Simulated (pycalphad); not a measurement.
All values are pycalphad results on the COST 507 light-alloy database (1999) (1 atm), not direct measurements. The database dates from 1999; later assessments differ in places, in temperatures and in the compounds included.

Molar enthalpy of Sn-5.2Al (at.%) in equilibrium (SER reference):

| T (K) | H (kJ/mol) | phases |
|---|---|---|
| 650 | 18.06 | LIQUID |
| 630 | 17.49 | LIQUID |
| 610 | 16.91 | LIQUID |
| 600 | 16.63 | LIQUID |
| 590 | 16.34 | LIQUID |
| 570 | 15.54 | LIQUID + FCC_A1 |
| 550 | 14.76 | LIQUID + FCC_A1 |
| 530 | 14.00 | LIQUID + FCC_A1 |
| 510 | 13.26 | LIQUID + FCC_A1 |
| 500 | 6.01 | BCT_A5 + FCC_A1 |
| 490 | 5.68 | BCT_A5 + FCC_A1 |
| 470 | 5.03 | BCT_A5 + FCC_A1 |
| 450 | 4.40 | BCT_A5 + FCC_A1 |
| 430 | 3.78 | BCT_A5 + FCC_A1 |
| 410 | 3.17 | BCT_A5 + FCC_A1 |
| 390 | 2.58 | BCT_A5 + FCC_A1 |
| 370 | 2.00 | BCT_A5 + FCC_A1 |
| 350 | 1.43 | BCT_A5 + FCC_A1 |
| 330 | 0.87 | BCT_A5 + FCC_A1 |
| 310 | 0.32 | BCT_A5 + FCC_A1 |

Cooling from 590 K to 500 K, across the freezing range, releases 10.3 kJ/mol, or 90.7 J/g. The slope is 29 J/(mol K) in the liquid and 33 J/(mol K) just below the solidus, where it includes any heat of precipitation. Liquidus 587 K, solidus 502 K. Changes were sought between steps of 10 K, so a narrower field can be missed.

FCC_A1 is fcc; BCT_A5 is bct (Sn).
